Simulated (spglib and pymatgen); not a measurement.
NaTcO$_{3}$: one structure

Space group Pm-3m (No. 221); a = b = c = 3.815 Å, α = β = γ = 90.00°

```tsv
atom	site	symmetry	x	y	z
Na	1a	m-3m	0.0000	0.0000	0.0000
Tc	1b	m-3m	0.5000	0.5000	0.5000
O	3c	4/mm.m	0.0000	0.5000	0.5000
```

### Question
Compute the powder pattern for Cu Kα radiation (λ = 1.54184 Å).

### Answer
Simulated powder pattern, Cu Kα, λ = 1.54184 Å (kinematic, ideal powder, no thermal factors, no anomalous dispersion; the 30 strongest lines at most, above 1 %, up to 2θ = 90°):

```json
[
 {"2θ (°)": "23.31", "I/Imax (%)": "94", "hkl": "(100)"},
 {"2θ (°)": "33.21", "I/Imax (%)": "100", "hkl": "(110)"},
 {"2θ (°)": "40.97", "I/Imax (%)": "2.5", "hkl": "(111)"},
 {"2θ (°)": "47.67", "I/Imax (%)": "44", "hkl": "(200)"},
 {"2θ (°)": "53.72", "I/Imax (%)": "35", "hkl": "(210)"},
 {"2θ (°)": "59.33", "I/Imax (%)": "37", "hkl": "(211)"},
 {"2θ (°)": "69.71", "I/Imax (%)": "24", "hkl": "(220)"},
 {"2θ (°)": "74.63", "I/Imax (%)": "16", "hkl": "(221)+(300)"},
 {"2θ (°)": "79.43", "I/Imax (%)": "16", "hkl": "(310)"},
 {"2θ (°)": "84.16", "I/Imax (%)": "2.4", "hkl": "(311)"},
 {"2θ (°)": "88.85", "I/Imax (%)": "8.2", "hkl": "(222)"}
]
```

Structure: Materials Project mp-977176, relaxed with DFT. Worked out with spglib and pymatgen to 0.01 Å.
